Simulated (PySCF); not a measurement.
Gas-phase reaction: As2 + 2 H2 → 2 AsH2

Computed with PySCF and rigid-rotor harmonic-oscillator thermochemistry at 1 bar. † marks an energy on the PBE0/def2-TZVP geometry and frequencies; other levels use their own. CCSD(T) freezes the core. 6-31G* has spherical d functions here. Open shells (unrestricted): AsH2 (multiplicity 2); the rest are closed-shell singlets. B3LYP is the form with VWN-RPA correlation. As: all electrons, no relativistic terms. AsH2: computed as isolated molecules; such fragments, hydroxides, amides, oligomers or adducts are transient or little studied in the gas. CCSD(T) isn't extrapolated to the basis-set limit.

```csv
level,"ΔH°(298 K), kJ"
B3LYP/6-31G*,104
B3LYP/def2-TZVP†,(withheld)
CCSD(T)/def2-SVP†,(withheld)
HF/def2-TZVP†,-27
PBE0/def2-QZVP†,79
PBE0/def2-SVP†,(withheld)
```

Problem. Fill in the missing entries.

Solution. 
- B3LYP/def2-TZVP†, ΔH°(298 K), kJ: 104
- CCSD(T)/def2-SVP†, ΔH°(298 K), kJ: 100
- PBE0/def2-SVP†, ΔH°(298 K), kJ: 63
